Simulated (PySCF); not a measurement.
Gas-phase reaction: 4 GeHCl₃ + Ge₃H₈ ⇌ 2 GeHCl + 5 GeH₂Cl₂

Energies from PySCF, thermal terms from the rigid-rotor harmonic-oscillator model, ideal gas at 1 bar. † marks an energy on the PBE0/def2-TZVP geometry and frequencies; other levels use their own. MP2 and CCSD(T) freeze the core. All species are closed-shell singlets. Ge: all electrons, no relativistic terms. GeHCl: computed as isolated molecules; such fragments, hydroxides, amides, oligomers or adducts are transient or little studied in the gas. MP2 isn't extrapolated to the basis-set limit; its ΔH°(298 K) is 324.6 kJ in def2-SVP and 330.4 kJ in def2-TZVPP. CCSD(T) isn't extrapolated to the basis-set limit. The harmonic model lacks anharmonicity and excited electronic states, which grow with temperature; levels with a mode under 35 cm⁻¹ are left out. Internal rotation in Ge₃H₈ is treated as a harmonic vibration of one conformer, which makes the entropy rough.

| level | ΔE electronic, kJ | ΔH°(298 K), kJ | ΔS°(298 K), J/K | ΔG°(600 K), kJ |
|---|---|---|---|---|
| BLYP/def2-TZVP† | 185 | 173 | 328 | -20 |
| CCSD(T)/def2-SVP† | 297 | 285 | 328 | 92 |
| HF/def2-TZVP† | 216 | 204 | 328 | 11 |
| MP2/def2-TZVPP† | 343 | 330 | 328 | 137 |
| PBE0/def2-SVP† | 303 | 291 | 328 | 98 |
| PBE0/def2-TZVP | 291 | 278 | 328 | 85 |
ΔH° is lowest at BLYP/def2-TZVP† and highest at MP2/def2-TZVPP†. No reference value is set beside these.
